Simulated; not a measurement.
CH3ClGe, SMILES `[CH3][Ge][Cl]` (lower singlet) (charge 0, multiplicity 1). This singlet lies 1.79 eV below the relaxed triplet at the level frozen-core CCSD(T)/cc-pVTZ // B3LYP-D3(BJ)/def2-TZVP.

The numbers are results of r2SCAN/cc-pVTZ // B3LYP-D3(BJ)/def2-TZVP, not measurements.

Input for the program:
```yaml
crystal:
  periodic: [false, false, false]
  atoms:
    - { symbol: C, position_ang: [-0.641371, 0.024535, -0.00745] }
    - { symbol: Ge, position_ang: [1.019536, 1.127951, 0.161074] }
    - { symbol: Cl, position_ang: [2.451415, -0.559767, -0.047826] }
    - { symbol: H, position_ang: [-0.676444, -0.696161, 0.814358] }
    - { symbol: H, position_ang: [-1.536497, 0.647754, 0.019815] }
    - { symbol: H, position_ang: [-0.616639, -0.544314, -0.939971] }
basis:
  gaussian: { orbitals: cc-pVTZ }
hamiltonian:
  xc: r2scan
```

Output:

```
Functional definition: r2SCAN
974 factors; their error is unknown
mean field evaluation 1: about -70119.8189 eV, gradient 5.9e1 eV
mean field evaluation 2: about -70101.5206 eV, gradient 9.2e1 eV
mean field evaluation 4: about -70127.7554 eV, gradient 5.4e0 eV
mean field evaluation 8: about -70127.8355 eV, gradient 1.9e-1 eV
mean field evaluation 16: about -70127.8162 eV, gradient 3.4e-4 eV
mean field -70127.81622568 eV, -2577.1497119528 hartree, gradient 5.2e-5 eV, S^2 0.000000; 0 other end points of the search recorded, 0 dependent functions left out
reference -70127.81623521 eV, -2577.1497123030 hartree; 29, 29 occupied and 120, 120 virtual orbitals, 974 factors
Total energy: -70127.81623521 eV, -2577.1497123030 hartree
```
